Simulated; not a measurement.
# Stack of H-SiSi-Cl chair under HfGe2As4, shifted by a third of the diagonal in a perpendicular field, part 3 of 3

Wanted: the out-of-plane response of the stack of H-SiSi-Cl chair under HfGe2As4, shifted by a third of the diagonal. A positive field points along +c.

Plane-wave DFT, PBE-D3(BJ), built-in PAW (the session's first sound run).

So far. Step 7 (Single point, field 0.25 V/Å): The dipole is 0.382 e·Å, 0.319 e·Å from its value without field.

**8. Atoms held, field -0.25 V/Å**

The input, input.yaml:

```yaml
crystal:
  lattice:
    - [3.8324745628, 0.0, 0.0]
    - [-1.9162372814, 3.3190203307, 0.0]
    - [0.0, 0.0, 35.4115205588]
  atoms:
    - { symbol: Cl, position: [0.6666666667, 0.3333333333, 0.2541545762] }
    - { symbol: Si, position: [0.6666666667, 0.3333333333, 0.3125793851] }
    - { symbol: Si, position: [0.3333333333, 0.6666666667, 0.3338315607] }
    - { symbol: H, position: [0.3333333333, 0.6666666667, 0.3763050961] }
    - { symbol: As, position: [0.3333333333, 0.6666666667, 0.4596071301] }
    - { symbol: Ge, position: [0.6666666667, 0.3333333333, 0.4912360157] }
    - { symbol: As, position: [0.6666666667, 0.3333333333, 0.5596834761] }
    - { symbol: Hf, position: [0.3333333333, 0.6666666667, 0.602715994] }
    - { symbol: As, position: [0.6666666667, 0.3333333333, 0.6457083013] }
    - { symbol: Ge, position: [0.6666666667, 0.3333333333, 0.7142064775] }
    - { symbol: As, position: [0.3333333333, 0.6666666667, 0.7458454238] }
kpoints:
  mp_grid: { grid: [18, 18, 1] }
  band_path:
    path: [[0, 0, 0], [0.5, 0, 0], [0.33333333, 0.33333333, 0], [0, 0, 0]]
    npoints: 16
hamiltonian:
  xc: pbe
  dispersion: d3bj
scf:
  occupations: { method: fermi_dirac, width: 0.05 }
  convergence: { dr2_threshold: 1.0e-10 }
efield:
  axis: 3
  dipole_correction: true
  ramp_position: 0.9687
  ramp_width: 0.0675
  amplitude: -0.25
output:
  dos: { projected: true, e_range: [-6, 5] }
  bader: true
  write_potential: true
  write_density: true
  volumetric_format: npy
  elf: true
```

On the command line:

```console
dft run input.yaml --threads 4 --pin off --max-ram 12288MiB --backend cpu --events-out ev --progress --plain --runs-dir out
```

Numbers of over 12 decimals in the logs are rounded to 6 here.

The program printed:

```text
[...]
Crystal: 11 atoms, lattice volume = 450.437 Å³
Basis set: ecut = 420 eV, 8783 PW (Γ)
Bands: 78, of which v1, the nominal top of the filled ones, is band 65 counted from 1 (64 counted from 0)
Symmetry: 6 space group operations
[...]
k-points: 37 of 324 (time reversal used)
[...]
site symbol  charge [e]  shift [e]
     0     Cl     -0.7135     0.0041
     1     Si      0.6864     0.0038
     2     Si      0.6668     0.0115
     3      H     -0.6256     0.0035
     4     As     -0.2800     0.0003
     5     Ge      0.4249     0.0003
     6     As     -0.9900     0.0006
     7     Hf      1.6962     0.0012
     8     As     -0.9891     0.0006
     9     Ge      0.4272     0.0003
    10     As     -0.3033     0.0003
  estimated error of the sums over rays = 8.3e-4 e
[key lines of the parts left out:]
SCF converged after 15 iterations
Free energy (F): -46108.353200 eV
Fermi energy:    1.612115 eV
Dipole field:    D = -0.106278 V/Å  (p = -0.264554 e·Å, saw-weighted, corrected)
```

Wall time 85 s (4 threads of Intel Xeon Platinum 8375C at 2.90GHz (Ice Lake), shared host); peak memory 2.1 GiB.

The dipole is -0.265 e·Å, -0.327 e·Å from its value without field.

**9. Response, atoms held**

This step: plane-wave DFT, PBE-D3(BJ), built-in PAW; response to a field along the normal, atoms held.

The dipoles give the slope, and the difference of two potentials shows where the field is screened.

This step gave:

```
equivalent conductor thickness p/(ε₀AE) : 18.53 Å
distance between the outer atoms        : 17.41 Å
```

Table of dipole of the cell by applied field:

```
applied field (V/Å)  dipole of the cell (e·Å)
             -0.250                    -0.265
             -0.030                    0.0236
              0.000                    0.0627
              0.030                     0.102
              0.150                     0.257
              0.250                     0.382
```

Local field over the applied field, running mean. From the potentials at -0.03 and 0.03 V/Å; running mean over 2.5 Å. Local field over applied field against z:

```
z (Å)  local field over applied field
    5                           0.999
    6                           0.990
    7                           0.900
    8                           0.604
    9                           0.308
   10                           0.193
   11                           0.121
   12                          0.0290
   13                          0.0509
   14                           0.104
   15                          0.0892
   16                          0.0328
   17                         0.00829
   18                         0.00225
   19                         -1.8e-4
   20                         0.00192
   21                          0.0138
   22                          0.0195
   23                          0.0326
   24                          0.0709
   25                          0.0469
   26                          0.0609
   27                           0.279
   28                           0.631
   29                           0.901
   30                           0.985
   31                           0.998
```

The induced electron density oscillates, so the rows of the table below give means over windows of 1 Å about each position, cut where the curve ends. Its maxima inside the range that stand out by 2 % of the span (Å: e/Å³ per V/Å): 8.3: 0.00399, 11.1: 0.00272, 12.7: -2.0e-4, 15.2: 7.4e-4, 18.4: 2.9e-4, 20.1: 1.2e-4, 21.8: 8.5e-4, 23.6: 1.2e-4, 25.1: 0.00128. Its minima: 10.0: -0.00144, 12.1: -6.5e-4, 13.4: -7.7e-4, 17.6: -2.8e-4, 19.3: -1.5e-4, 20.8: -5.0e-4, 23.0: -7.7e-4, 24.3: -4.5e-4, 27.4: -0.00343.

Electrons, planar mean, per unit field. The induced electron density by z; means over each step:

z (Å), induced electron density (e/Å³ per V/Å) and a bar from the least value:
```
        5    0.00000 #############
        6    0.00004 ##############
        7    0.00057 ################
        8    0.00304 ##############################
        9    0.00109 ###################
       10   -0.00089 ########
       11    0.00188 ########################
       12   -0.00027 ############
       13   -0.00045 ###########
       14   -0.00028 ############
       15    0.00058 #################
       16    0.00020 ##############
       17    0.00000 #############
       18    0.00004 ##############
       19    0.00001 #############
       20    0.00003 #############
       21   -0.00032 ############
       22    0.00040 ################
       23   -0.00050 ###########
       24   -0.00021 ############
       25    0.00071 #################
       26   -0.00046 ###########
       27   -0.00207 ##
       28   -0.00243 
       29   -0.00058 ##########
       30   -0.00008 #############
       31   -0.00001 #############
```

By hand: between -0.03 and 0.03 V/Å the dipole changes by 0.07814 e·Å, a slope of 1.302 e·Å²/V. A perfect conductor of thickness t has p = ε₀AEt, so t = 180.95 × 1.302 / 12.720 = 18.53 Å (e/ε₀ = 180.95 V·Å, A in Å²).

The induced dipole is that of a conductor 18.53 Å thick.

**10. With spin-orbit coupling, k-mesh 12×12×1**

This step: plane-wave DFT, PBE, fully relativistic PAW with spin-orbit coupling.

Heavy atoms split their bands by spin-orbit coupling, so this run uses fully relativistic files and two-component states.

Edit input.yaml of step 8 so:

```diff
@@ -18,3 +18,3 @@
 kpoints:
-  mp_grid: { grid: [18, 18, 1] }
+  mp_grid: { grid: [12, 12, 1] }
   band_path:
@@ -24,6 +24,9 @@
   xc: pbe
-  dispersion: d3bj
+  pseudopotentials: { kind: paw_fr }
+magnetization:
+  noncollinear: true
+  spin_orbit: true
 scf:
   occupations: { method: fermi_dirac, width: 0.05 }
-  convergence: { dr2_threshold: 1.0e-10 }
+  convergence: { dr2_threshold: 1.0e-09 }
 efield:
@@ -31,8 +34,6 @@
   dipole_correction: true
-  ramp_position: 0.9687
-  ramp_width: 0.0675
-  amplitude: -0.25
+  ramp_position: 0.97
+  ramp_width: 0.06
+  amplitude: 0
 output:
-  dos: { projected: true, e_range: [-6, 5] }
-  bader: true
   write_potential: true
@@ -40,2 +41 @@
   volumetric_format: npy
-  elf: true
```

The program printed:

```text
[...]
non-collinear run that drives no moment, with spin-orbit: no starting moment large enough to seed its density (crystal.atoms[].spin), no starting occupations that ask for one, no magnetisation constraint and no magnetic field, so the semilocal B_xc is pinned to zero
Crystal: 11 atoms, lattice volume = 450.437 Å³
Basis set: ecut = 420 eV, 8783 PW (Γ)
Bands: 156, of which v1, the nominal top of the filled ones, is band 130 counted from 1 (129 counted from 0)
Symmetry: 6 space group operations + 6 with time reversal
[...]
k-points: 19 of 144 (time reversal used)
Projection manifold: j_resolved (fully-relativistic pseudo-atomic orbitals)
[...]
SCF iter   1: F=—  HF=-46126.122822 eV  |F-HF|=—  |Δ(HF+E_count)|=         —  Δρ=3.07e-2  dr2=5.55e0  dr2_m=0.00e0 (ungated)  ethr=3.10e-3  |M|=0.00e0 ∫|m|=0.00e0 μB  |m|>n=0.0e0 m-floor=0.0e0 τ_xc=0.0e0  β_m=1.00  p=0.000 e·Å  D=2.47e-7 V/Å  ΔV_dip=-0.00 eV  dr2_dipole=3.10e-3  V_vac-E_F(+/−)=6.38/6.38 eV  ⟨swp⟩=7.3  Hψ=14072  notcnv=0  defer=83
[...]
spin=Noncollinear: LDOS preconditioning applied to the charge; magnetization (m_x, m_y, m_z) channels mix plain (no charge-response kernel on spin).
SCF iter   2: F=—  HF=-46126.343969 eV  |F-HF|=—  |Δ(HF+E_count)|=   2.21e-1  Δρ=1.96e-2  dr2=8.58e0  dr2_m=0.00e0 (ungated)  ethr=3.10e-3  |M|=0.00e0 ∫|m|=0.00e0 μB  |m|>n=0.0e0 m-floor=0.0e0 τ_xc=0.0e0  β_m=0.79  p=0.062 e·Å  D=2.47e-2 V/Å  ΔV_dip=-0.88 eV  dr2_dipole=3.17e-5  V_vac-E_F(+/−)=3.12/4.00 eV  ⟨swp⟩=3.2  Hψ=6125  notcnv=0  defer=366
[...]
SCF iter  14: F=-46124.868281 eV  HF=-46124.868281 eV  |F-HF|=1.67e-10  |Δ(HF+E_count)|=   1.58e-9  Δρ=3.36e-7  dr2=9.18e-10  dr2_m=0.00e0 (ungated)  ethr=1.00e-12  |M|=0.00e0 ∫|m|=0.00e0 μB  |m|>n=0.0e0 m-floor=0.0e0 τ_xc=0.0e0  p=0.063 e·Å  D=2.52e-2 V/Å  ΔV_dip=-0.89 eV  dr2_dipole=7.92e-12  V_vac-E_F(+/−)=4.96/5.85 eV  ⟨swp⟩=14.4  Hψ=13720  notcnv=0
SCF 1 converged in 14 iterations: F = -46124.868281 eV  dr2 = 9.18e-10
[...]
SCF converged after 14 iterations
Magnetization: |M| = 0.0000 μB,  M = (+0.0000, +0.0000, +0.0000) μB
Absolute magnetization: 0.0000 μB (∫|m|)
  site 0: m = (+0.0000, +0.0000, +0.0000) μB, |m| = 0.0000 μB  (R = 0.85 Å)
  site 1: m = (+0.0000, +0.0000, +0.0000) μB, |m| = 0.0000 μB  (R = 0.85 Å)
  site 2: m = (+0.0000, +0.0000, +0.0000) μB, |m| = 0.0000 μB  (R = 0.62 Å)
  site 3: m = (+0.0000, +0.0000, +0.0000) μB, |m| = 0.0000 μB  (R = 0.62 Å)
  site 4: m = (+0.0000, +0.0000, +0.0000) μB, |m| = 0.0000 μB  (R = 1.02 Å)
  site 5: m = (+0.0000, +0.0000, +0.0000) μB, |m| = 0.0000 μB  (R = 1.00 Å)
  site 6: m = (+0.0000, +0.0000, +0.0000) μB, |m| = 0.0000 μB  (R = 1.00 Å)
  site 7: m = (+0.0000, +0.0000, +0.0000) μB, |m| = 0.0000 μB  (R = 1.11 Å)
  site 8: m = (+0.0000, +0.0000, +0.0000) μB, |m| = 0.0000 μB  (R = 1.00 Å)
  site 9: m = (+0.0000, +0.0000, +0.0000) μB, |m| = 0.0000 μB  (R = 1.00 Å)
  site 10: m = (+0.0000, +0.0000, +0.0000) μB, |m| = 0.0000 μB  (R = 1.02 Å)
Free energy (F): -46124.868281 eV
[...]
Internal energy: -46124.858882 eV  (E = F + TS)
E sigma→0 (E₀):  -46124.863581 eV
Entropy (-TS):   -0.009399 eV (-0.854 meV/atom)
Fermi energy:    1.672603 eV
Dipole field:    D = 0.025149 V/Å  (p = 0.062604 e·Å, saw-weighted, corrected)
Work function:   Φ+ = 4.9616 eV   Φ− = 5.8522 eV
[...]
--- Band table (eV; the first three rows and the last of 19) ---
  k-point 0: bands = [... 126 lower, 1.6481, 1.6481, 1.8148, 1.8148, 2.2722, 2.2722, 2.6903, 2.6903, ... 22 higher]
  k-point 1: bands = [... 126 lower, 1.4939, 1.4939, 1.6445, 1.6445, 2.5783, 2.5783, 3.3469, 3.3489, ... 22 higher]
  k-point 2: bands = [... 126 lower, 1.1962, 1.1962, 1.2969, 1.2972, 2.5316, 2.5323, 3.6024, 3.6178, ... 22 higher]
  k-point 18: bands = [... 126 lower, 0.1855, 0.2304, 0.9730, 1.0848, 2.9412, 3.0018, 3.0151, 3.2193, ... 22 higher]
```

It took 4.9 min on 4 threads; peak memory 6.1 GiB; 19 min of CPU time.

This step gave:

| Property | Result |
| --- | --- |
| energy at zero smearing | -46124.8636 eV |
| work function, upper face | 4.962 eV |
| work function, lower face | 5.852 eV |
| dipole along the normal | 0.06260 e·Å |
| step between the vacuum levels | -0.8906 eV |

The electronic bands at the labelled points (eV, zero at the Fermi level):

```
  point  band 127  band 128  band 129  band 130  band 131  band 132  band 133  band 134
      Γ     -0.02     -0.02      0.14      0.14      0.60      0.60      1.02      1.02
halfway     -0.78     -0.78     -0.72     -0.72      0.55      0.55      1.64      1.66
      M     -1.22     -1.22     -0.40     -0.40     -0.05     -0.05      1.25      1.25
halfway     -1.42     -1.33     -0.89     -0.79      0.54      0.64      1.59      1.75
      K     -1.49     -1.44     -0.70     -0.59      1.27      1.33      1.34      1.55
halfway     -0.95     -0.92     -0.89     -0.73      0.58      0.67      2.10      2.22
      Γ     -0.02     -0.02      0.14      0.14      0.60      0.60      1.02      1.02
```

The work function of the upper face is 4.96 eV.

**11. With spin-orbit coupling, k-mesh 12×12×1, field 0.3 V/Å**

The same in a field along the normal.

Edit input.yaml of step 10 so:

```diff
@@ -19,5 +19,3 @@
   mp_grid: { grid: [12, 12, 1] }
-  band_path:
-    path: [[0, 0, 0], [0.5, 0, 0], [0.33333333, 0.33333333, 0], [0, 0, 0]]
-    npoints: 16
+  band_path: { path: [[0, 0, 0], [0.12, 0, 0]], npoints: 24 }
 hamiltonian:
@@ -34,5 +32,5 @@
   dipole_correction: true
-  ramp_position: 0.97
-  ramp_width: 0.06
-  amplitude: 0
+  ramp_position: 0.9666
+  ramp_width: 0.0715
+  amplitude: 0.3
 output:
```

The program printed:

```text
[...]
Crystal: 11 atoms, lattice volume = 450.437 Å³
Basis set: ecut = 420 eV, 8783 PW (Γ)
Bands: 156, of which v1, the nominal top of the filled ones, is band 130 counted from 1 (129 counted from 0)
Symmetry: 6 space group operations + 6 with time reversal
[...]
k-points: 19 of 144 (time reversal used)
[...]
k-point 0: bands = [... 126 lower, 1.7110, 1.7110, 1.9550, 1.9550, 2.4237, 2.4237, 2.8499, 2.8499, ... 22 higher]
  k-point 1: bands = [... 126 lower, 1.5652, 1.5657, 1.7840, 1.7843, 2.7242, 2.7290, 3.4866, 3.4983, ... 22 higher]
  k-point 2: bands = [... 126 lower, 1.2159, 1.2163, 1.4359, 1.4378, 2.6759, 2.6764, 3.7121, 3.7347, ... 22 higher]
  k-point 18: bands = [... 126 lower, 0.3321, 0.3772, 1.1206, 1.2318, 3.0791, 3.1495, 3.1628, 3.3583, ... 22 higher]
[key lines of the parts left out:]
SCF converged after 17 iterations
Magnetization: |M| = 0.0000 μB,  M = (+0.0000, +0.0000, +0.0000) μB
Free energy (F): -46124.944841 eV
Fermi energy:    1.803306 eV
Dipole field:    D = 0.177870 V/Å  (p = 0.442765 e·Å, saw-weighted, corrected)
```

Elapsed: 4.3 min, on 4 threads; peak memory 6.1 GiB.

This step gave:

```yaml
energy_at_zero_smearing: -46124.9409 eV
dipole_along_the_normal: 0.4428 e·Å
```

The dipole is 0.443 e·Å.

**12. Spin splitting near the zone centre**

This step: plane-wave DFT, PBE, fully relativistic PAW with spin-orbit coupling; spin splitting near the zone centre.

Levels that meet at the zone centre are followed outwards; a split that grows in proportion to k gives the Rashba parameter as ΔE/2k.

Numbers from this step:

* largest split over 2k that stays linear in k: 0.1250 eV Å

Groups of levels that meet at the zone centre and whose split, tested at two k, grows in proportion to k or stays under 1 meV; groups that fail this test are left out. Spin splitting, by row:

```
level at the first point (eV from the Fermi level)  states  split at k = 0.028 1/A (eV)  split over 2k (eV Å)
                                            -1.552       2                      4.00e-4                     0
                                            -1.528       2                            0                     0
                                           -0.9681       2                       0.0062                0.1092
                                           -0.3177       2                      1.00e-4                     0
                                           -0.2774       2                      1.00e-4                     0
                                            0.1517       2                            0                     0
                                            0.6204       2                       0.0041               0.07219
                                             1.047       2                       0.0071                 0.125
                                             1.613       2                       0.0013               0.02289
                                               1.7       2                      5.00e-4                     0
```

**13. The same run with other settings**

This step: plane-wave DFT, PBE-D3(BJ), built-in PAW.

An input spoilt on purpose, to show how the run answers: it repeats the earlier run at 0.03 V/Å with efield.axis from 3 to 0, and scf.max_iter set to 80.

input.yaml, the sections that differ from step 11:

```yaml
kpoints:
  mp_grid: { grid: [18, 18, 1] }
  band_path:
    path: [[0, 0, 0], [0.5, 0, 0], [0.33333333, 0.33333333, 0], [0, 0, 0]]
    npoints: 16
hamiltonian:
  xc: pbe
  dispersion: d3bj
scf:
  occupations: { method: fermi_dirac, width: 0.05 }
  convergence: { dr2_threshold: 1.0e-10 }
  max_iter: 80
efield:
  axis: 0
  dipole_correction: true
  ramp_position: 0.97
  ramp_width: 0.06
  amplitude: 0.03
# crystal, output: as in step 11
# magnetization: removed
```

The program printed:

```text
Error: invalid value for `efield.axis`: must be in [1, 3]; got 0
```

Run time: 0.02 s. Hardware: 4 threads; peak memory 0.038 GiB.

The run ended with an error.

The program's message: “Error: invalid value for `efield.axis`: must be in [1, 3]; got 0”

The fault put into the input: an axis of 0, outside the range 1 to 3.

**14. The same run with other settings: scf.n_extra_bands = 1**

Another changed input: it repeats the earlier run at 0.03 V/Å with scf.n_extra_bands to 1.

Edit input.yaml of step 13 so:

```diff
@@ -28,5 +28,5 @@
   convergence: { dr2_threshold: 1.0e-10 }
-  max_iter: 80
+  n_extra_bands: 1
 efield:
-  axis: 0
+  axis: 3
   dipole_correction: true
```

The program printed:

```text
[...]
Crystal: 11 atoms, lattice volume = 450.437 Å³
Basis set: ecut = 420 eV, 8783 PW (Γ)
Bands: 66, of which v1, the nominal top of the filled ones, is band 65 counted from 1 (64 counted from 0)
Symmetry: 6 space group operations
[...]
k-points: 37 of 324 (time reversal used)
[...]
SCF iter   1: F=—  HF=-46109.586109 eV  |F-HF|=—  |Δ(HF+E_count)|=         —  Δρ=3.08e-2  dr2=5.54e0  ethr=3.10e-3  p=0.041 e·Å  D=1.64e-2 V/Å  ΔV_dip=-0.58 eV  dr2_dipole=2.27e-3  V_vac-E_F(+/−)=6.56/6.17 eV  ⟨swp⟩=6.7  Hψ=10343  notcnv=0
[...]
SCF iter  16: F=-46108.330501 eV  HF=-46108.330501 eV  |F-HF|=1.96e-10  |Δ(HF+E_count)|=  8.00e-11  Δρ=5.16e-8  dr2=1.60e-11  ethr=1.00e-12  p=0.102 e·Å  D=4.09e-2 V/Å  ΔV_dip=-1.45 eV  dr2_dipole=2.47e-13  V_vac-E_F(+/−)=5.16/5.63 eV  ⟨swp⟩=3.6  Hψ=5935  notcnv=0
SCF 1 converged in 16 iterations: F = -46108.330501 eV  dr2 = 1.60e-11
[...]
SCF converged after 16 iterations
Free energy (F): -46108.330501 eV
[...]
Internal energy: -46108.321307 eV  (E = F + TS)
E sigma→0 (E₀):  -46108.325904 eV
Entropy (-TS):   -0.009194 eV (-0.836 meV/atom)
Fermi energy:    1.665266 eV
Dipole field:    D = 0.040886 V/Å  (p = 0.101775 e·Å, saw-weighted, corrected)
Work function:   not extracted (applied field tilts the vacuum); planar V_es + V_field profile in the machine report
[...]
--- Band table (eV; the first three rows and the last of 37) ---
  k-point 0: bands = [... 61 lower, 1.6267, 1.6267, 1.7054, 1.7054, 2.2675]
  k-point 1: bands = [... 61 lower, 1.3515, 1.5637, 1.6084, 1.6478, 2.4772]
  k-point 2: bands = [... 61 lower, 0.9615, 1.3866, 1.4018, 1.4925, 2.6120]
  k-point 36: bands = [... 61 lower, -0.8307, -0.5002, 0.2192, 1.0462, 3.0214]
```

The job ended after 49 s (4 threads; peak memory 1.9 GiB; 3.2 min of CPU time).

This step gave:

```
energy at zero smearing : -46108.3259 eV
dipole along the normal : 0.1018 e·Å
```

The electronic bands at the labelled points (eV, zero at the Fermi level):

```
  point  band 62  band 63  band 64  band 65  band 66
      Γ    -0.04    -0.04     0.04     0.04     0.60
halfway    -0.87    -0.85    -0.78    -0.73     0.55
      M    -1.41    -1.27    -1.21    -0.36    -0.06
halfway    -1.82    -1.72    -1.36    -0.83     0.60
      K    -2.50    -2.17    -1.45    -0.62     1.36
halfway    -1.38    -1.03    -0.94    -0.82     0.63
      Γ    -0.04    -0.04     0.04     0.04     0.60
```

```
                     quantity  this run  earlier run  difference
dipole along the normal (e·Å)    0.1018       0.1018     -1.0e-6
```

The dipole moves by under 0.5 % or 5e-5 e·Å.

Of the bands kept, 3 cross the Fermi level on this path.

**15. What came out**

```yaml
gap_without_field: none
work_function_upper_face: 4.98 eV
step_between_the_vacuum_levels: -0.893 eV
equivalent_conductor_thickness_atoms_held: 18.5 Å
largest_split_over_2k_that_stays_linear_in_k_at_0p3_v_a: 0.125 eV Å
```

The induced dipole equals that of a perfect conductor 18.53 Å thick, while the outer atoms lie 17.41 Å apart. The two faces differ: the vacuum level above lies 0.89 eV lower than the one below. There is no gap over 0.03 eV, with or without the field. The main runs have no spin polarisation; a magnetic state could lie lower and would change these results. The field series itself is without spin-orbit coupling. The outer anions sit over the metal atoms, one of several polytypes of such layers and not the lowest for every compound.

[Logs are printed without paths, hosts, clocks, repeated set-up lines and the standing remarks that a program may print on its own settings, such as how far it seeks lower states.]

[Hosts, paths, dates, database ids (printed as entryN), source tags and the programs' standing remarks are cut or masked in the printed files.]

[Maps of the electrostatic potential energy from the program leave out the sawtooth potential of an applied field or a dipole correction, so their vacuum need not be flat; planar profiles and work functions include it.]
